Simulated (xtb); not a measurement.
A run for xtb: GFN1-xTB on CH5BOS (SMILES CSBO).

```
$ xtb mol.xyz --gfn 1 --sp --chrg 0 --uhf 0
9

C     -1.58850323     0.07561072    -0.05703486
S      0.03772697     0.54068431    -0.74870916
B      1.18263480    -0.18196673     0.44846923
O      2.52779317    -0.05897860     0.31604220
H     -1.65057176    -1.00111186     0.07722937
H     -1.75816316     0.58145796     0.89007156
H     -2.34179354     0.39289571    -0.77463938
H      0.76901897    -0.78960010     1.38574132
H      2.82185779     0.44100859    -0.45386303
```

Output:

```
[...]
           -------------------------------------------------
          |                Calculation Setup                |
           -------------------------------------------------



           -------------------------------------------------
          |                 G F N 1 - x T B                 |
           -------------------------------------------------

        Reference                      10.1021/acs.jctc.7b00118
      * Hamiltonian:
        H0-scaling (s, p, d)           1.850000    2.250000    2.000000
        zeta-weighting                 0.000000
      * Dispersion:
        s8                             2.400000
        a1                             0.630000
        a2                             5.000000
        s9                             0.000000
      * Repulsion:
        kExp                           1.500000
        rExp                           1.000000
      * Coulomb:
        alpha                          2.000000
        third order                    atomic
        anisotropic                    false
      * Halogen bond correction:
        rad-scale                      1.300000
        damping                        0.440000


          ...................................................
          :                      SETUP                      :
          :.................................................:
          :  # basis functions                  32          :
          :  # atomic orbitals                  31          :
          :  # shells                           19          :
          :  # electrons                        24          :
          :  # halogen bonds                     0          :
          :  max. iterations                   250          :
          :  Hamiltonian                  GFN1-xTB          :
          :  restarted?                      false          :
          :  GBSA solvation                  false          :
          :  PC potential                    false          :
          :  electronic temp.          300.0000000     K    :
          :  accuracy                    1.0000000          :
          :  -> integral cutoff          0.2500000E+02      :
          :  -> integral neglect         0.1000000E-07      :
          :  -> SCF convergence          0.1000000E-05 Eh   :
          :  -> wf. convergence          0.2000000E-04 e    :
          :  Broyden damping             0.4000000          :
          :  net charge                          0          :
          :  unpaired electrons                  0          :
          ...................................................

 iter      E             dE          RMSdq      gap      omega  full diag
   1    -14.7467493 -0.147467E+02  0.726E+00    5.93       0.0  T
   2    -14.7826674 -0.359181E-01  0.423E+00    5.64       1.0  T
   3    -14.7838452 -0.117772E-02  0.100E+00    5.39       1.0  T
   4    -14.7852198 -0.137468E-02  0.223E-01    5.60       1.0  T
   5    -14.7855371 -0.317268E-03  0.601E-02    5.50       1.0  T
   6    -14.7855471 -0.997552E-05  0.287E-02    5.53       1.2  T
   7    -14.7855525 -0.545493E-05  0.582E-03    5.52       5.7  T
   8    -14.7855527 -0.204887E-06  0.773E-04    5.52      43.1  T
   9    -14.7855527 -0.394319E-08  0.455E-05    5.52     733.2  T
  10    -14.7855527 -0.969003E-11  0.257E-05    5.52    1296.2  T

   *** convergence criteria satisfied after 10 iterations ***

         #    Occupation            Energy/Eh            Energy/eV
      -------------------------------------------------------------
         1        2.0000           -0.8545342             -23.2531
       ...           ...                  ...                  ...
         6        2.0000           -0.5476697             -14.9028
         7        2.0000           -0.5372025             -14.6180
         8        2.0000           -0.5317339             -14.4692
         9        2.0000           -0.5008657             -13.6293
        10        2.0000           -0.4909794             -13.3602
        11        2.0000           -0.4310109             -11.7284
        12        2.0000           -0.4086890             -11.1210 (HOMO)
        13                         -0.2059930              -5.6054 (LUMO)
        14                         -0.1881141              -5.1188
        15                         -0.1166942              -3.1754
        16                         -0.1122585              -3.0547
        17                         -0.0899018              -2.4464
       ...                                ...                  ...
        31                          0.5370747              14.6145
      -------------------------------------------------------------
                  HL-Gap            0.2026960 Eh            5.5156 eV
             Fermi-level           -0.3073410 Eh           -8.3632 eV

 SCC (total)                   0 d,  0 h,  0 min,  0.008 sec
 SCC setup                      ...        0 min,  0.000 sec (  1.368%)
 Dispersion                     ...        0 min,  0.000 sec (  0.673%)
 classical contributions        ...        0 min,  0.000 sec (  0.267%)
 integral evaluation            ...        0 min,  0.002 sec ( 27.436%)
 iterations                     ...        0 min,  0.002 sec ( 26.843%)
 molecular gradient             ...        0 min,  0.003 sec ( 41.273%)
 printout                       ...        0 min,  0.000 sec (  1.977%)

         :::::::::::::::::::::::::::::::::::::::::::::::::::::
         ::                     SUMMARY                     ::
         :::::::::::::::::::::::::::::::::::::::::::::::::::::
         :: total energy             -14.666099626130 Eh    ::
         :: gradient norm              0.013900911849 Eh/a0 ::
         :: HOMO-LUMO gap              5.515639130783 eV    ::
         ::.................................................::
         :: SCC energy               -14.785552737644 Eh    ::
         :: -> electrostatic           0.042632944525 Eh    ::
         :: repulsion energy           0.121927408916 Eh    ::
         :: dispersion energy         -0.002474297403 Eh    ::
         :: halogen bond corr.         0.000000000000 Eh    ::
         :: add. restraining           0.000000000000 Eh    ::
         :: total charge              -0.000000000000 e     ::
         :::::::::::::::::::::::::::::::::::::::::::::::::::::

           -------------------------------------------------
          |                Property Printout                |
           -------------------------------------------------

    * Orbital Energies and Occupations

         #    Occupation            Energy/Eh            Energy/eV
      -------------------------------------------------------------
         1        2.0000           -0.8545342             -23.2531
         2        2.0000           -0.7794815             -21.2108
         3        2.0000           -0.6405172             -17.4294
         4        2.0000           -0.6328631             -17.2211
         5        2.0000           -0.5777187             -15.7205
         6        2.0000           -0.5476697             -14.9028
         7        2.0000           -0.5372025             -14.6180
         8        2.0000           -0.5317339             -14.4692
         9        2.0000           -0.5008657             -13.6293
        10        2.0000           -0.4909794             -13.3602
        11        2.0000           -0.4310109             -11.7284
        12        2.0000           -0.4086890             -11.1210 (HOMO)
        13                         -0.2059930              -5.6054 (LUMO)
        14                         -0.1881141              -5.1188
        15                         -0.1166942              -3.1754
        16                         -0.1122585              -3.0547
Note: The following floating-point exceptions are signalling: IEEE_DENORMAL
normal termination of xtb
        17                         -0.0899018              -2.4464
        18                         -0.0689703              -1.8768
        19                         -0.0635074              -1.7281
        20                         -0.0496000              -1.3497
        21                         -0.0198603              -0.5404
        22                         -0.0162279              -0.4416
        23                          0.0109407               0.2977
       ...                                ...                  ...
        31                          0.5370747              14.6145
      -------------------------------------------------------------
                  HL-Gap            0.2026960 Eh            5.5156 eV
             Fermi-level           -0.3073410 Eh           -8.3632 eV

  Mulliken/CM5 charges         n(s)   n(p)   n(d)
     1C    -0.01863 -0.14991   1.011  3.008  0.000
     2S    -0.18743 -0.15924   1.919  4.278 -0.009
     3B     0.40346  0.19671   0.902  1.695  0.000
     4O    -0.54575 -0.69011   1.679  4.866  0.000
     5H     0.02916  0.08297   0.971  0.000  0.000
     6H     0.02866  0.08217   0.971  0.000  0.000
     7H     0.03357  0.08673   0.966  0.000  0.000
     8H    -0.09315  0.01879   1.093  0.000  0.000
     9H     0.35010  0.53190   0.650  0.000  0.000

Wiberg/Mayer (AO) data.
largest (>0.10) Wiberg bond orders for each atom

 ---------------------------------------------------------------------------
     #   Z sym  total        # sym  WBO       # sym  WBO       # sym  WBO
 ---------------------------------------------------------------------------
     1   6 C    3.986 --     6 H    0.993     5 H    0.993     7 H    0.992
                             2 S    0.984
     2  16 S    2.244 --     3 B    1.157     1 C    0.984
     3   5 B    3.316 --     4 O    1.186     2 S    1.157     8 H    0.947
     4   8 O    2.119 --     3 B    1.186     9 H    0.862
     5   1 H    1.011 --     1 C    0.993
     6   1 H    1.012 --     1 C    0.993
     7   1 H    1.013 --     1 C    0.992
     8   1 H    0.994 --     3 B    0.947
     9   1 H    0.888 --     4 O    0.862
 ---------------------------------------------------------------------------

Topologies differ in total number of bonds
Writing topology from bond orders to xtbtopo.mol

 dipole moment from electron density (au)
     X       Y       Z
  -0.2477   0.2754  -0.4360  total (Debye):    1.454


           -------------------------------------------------
          | TOTAL ENERGY              -14.666099626130 Eh   |
          | GRADIENT NORM               0.013900911849 Eh/α |
          | HOMO-LUMO GAP               5.515639130783 eV   |
           -------------------------------------------------

------------------------------------------------------------------------
------------------------------------------------------------------------
 total:
 SCF:
```

The run finished.

Cost: about 0.03 core-seconds (a rough figure).
